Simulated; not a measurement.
Checking a run of the unnamed code on Li2MgSiS4 (I-4, 8 atoms in the cell). The aim is a self-consistent single point with DFT, PBE, plane waves, default PAW files.

Cell that was meant: a = 6.4309 Å, b = 6.4309 Å, c = 6.4309 Å, α = 131.86°, β = 131.86°, γ = 70.44°.

Part of the input:

Input for the unnamed code:
```yaml
    - { symbol: S, position_ang: [1.27985857, 1.27461325, -1.34490547] }
    - { symbol: S, position_ang: [1.34804775, -1.34280243, 6.59844247] }
    - { symbol: S, position_ang: [1.27461325, 3.96546343, 1.34490547] }
basis:
  ecutwfc: 125.0 eV
kpoints:
  mp_grid:
    grid: [7, 7, 7]
```

Log, with long lists cut:

```
   [... lines left out ...]
Symmetry: 4 space group operations
Space group: I-4 (ITA 82), of the structure as read, at distance tolerance 5.2e-5 Å
k-points: 52 of 343 (time reversal used)
Initial density: superposition of atomic densities (neutral atoms: chi_scale 0, normalization atom), corrected by the library's trained network
Initial wavefunctions: pseudopotential atomic-orbital guess
Eigensolver: davidson
Functional: x = pbe(κ = 0.804, μ = 0.2195149727645171), c = pbe(β = 0.06672455060314922)
SCF iter   1: F=—  HF=-6532.654820 eV  |F-HF|=—  |Δ(HF+E_count)|=         —  Δρ=9.81e-2  dr2=4.63e0  ethr=1.77e-3  ⟨swp⟩=6.5  Hψ=7411  notcnv=0
all-band conjugate gradients solve this SCF's bands
preconditioner: auto → Resta (q_TF=auto, 2.238 Å⁻¹)
SCF iter   2: F=—  HF=-6526.613068 eV  |F-HF|=—  |Δ(HF+E_count)|=    6.04e0  S|Δr|=    0.00e0  Δρ=4.04e-2  dr2=8.24e-1  ethr=1.77e-3  ⟨swp⟩=2.0  Hψ=3291  notcnv=0  defer=207
   [... lines left out ...]
SCF iter   6: F=—  HF=-6525.487158 eV  |F-HF|=—  |Δ(HF+E_count)|=   2.10e-3  S|Δr|=    0.00e0  Δρ=5.02e-5  dr2=3.88e-6  ethr=8.99e-8  ⟨swp⟩=2.0  Hψ=2704  notcnv=0  defer=208
SCF iter   7: F=—  HF=-6525.487160 eV  |F-HF|=—  |Δ(HF+E_count)|=   1.92e-6  S|Δr|=    0.00e0  Δρ=1.25e-5  dr2=3.12e-7  ethr=8.83e-9  ⟨swp⟩=2.0  Hψ=2159  notcnv=0  defer=208
SCF iter   8: F=-6525.487160 eV  HF=-6525.487160 eV  |F-HF|=1.26e-8  |Δ(HF+E_count)|=   1.53e-7  S|Δr|=    0.00e0  Δρ=3.29e-6  dr2=1.45e-8  ethr=2.27e-10  ⟨swp⟩=9.9  Hψ=6779  notcnv=0
SCF 1 converged in 8 iterations: F = -6525.487160 eV  dr2 = 1.45e-8
Stability not checked (fill_not_monotonic)
Free energy (F): -6525.487160 eV
Internal energy: -6525.487160 eV  (E = F + TS)
E sigma→0 (E₀):  -6525.487160 eV
Fermi energy:    5.303313 eV
--- Forces (eV/Å), atoms counted from 1 ---
  atom   1  Li     0.00000000     0.00000000     0.00000000
  atom   2  Li     0.00000000     0.00000000     0.00000000
  atom   3  Mg    -0.00000000     0.00000000     0.00000000
  atom   4  Si     0.00000000     0.00000000     0.00000000
   [... lines left out ...]
  atom   8  S      1.26144045    -1.43736744    -1.28955238
--- Stress (GPa, compression-positive) ---
        4.255871       0.000000      -0.000000
       -0.000000       4.255871      -0.000000
       -0.000000      -0.000000       3.331013
  P = ⅓ Tr σ = 3.9476 GPa (39.476 kbar)
  The stress holds the Pulay correction. Without it, at fixed plane waves, as pw.x and ABINIT print it: P = -216.9577 GPa
```

Question: Is anything amiss in this input, and did it matter?

Answer: The run is not sound. The fault is a basis or grid far too coarse for these potentials. The error of an incomplete plane-wave basis or grid does not cancel at such settings. To fix it, restore the cutoff that the potentials need and check convergence. The run converged in 8 iterations without an error; against the sound input the free energy rises by 7.41 eV/atom, the pressure goes from 4.81 to 3.95 GPa, the largest force goes from 2.897 to 2.307 eV/Å and the gap on the mesh goes from 2.310 to 2.356 eV. At a fixed set of plane waves, without the program's Pulay estimate, the pressure is -216.96 GPa against 4.81 GPa.

An input that runs soundly differs in these lines (not the only fix; some lines may just follow from the change or write a value another way):
```diff
-basis:
-  ecutwfc: 125.0 eV
```

With that input, the run converged in 6 iterations: free energy E − TS (on the zero of these files) -6584.7599 eV; top of the valence band (on the code's own zero) 3.91 eV; gap on the k-point mesh 2.31 eV; pressure 4.81 GPa; largest force (vector length) 2.897 eV/Å (DFT, PBE, plane waves, default PAW files).

On the sound input: the starting cell was generated: these elements placed on a structure prototype, without a prior relaxation; it need not be a known phase or ordering of this composition. Its lattice was rescaled by a random factor within 2.5 % of one. With a pressure of about 5 GPa the cell is away from its equilibrium volume at this level. Forces in this geometry exceed 1 eV/Å. The unnamed code's pressure includes its estimate of the finite-basis (Pulay) stress.
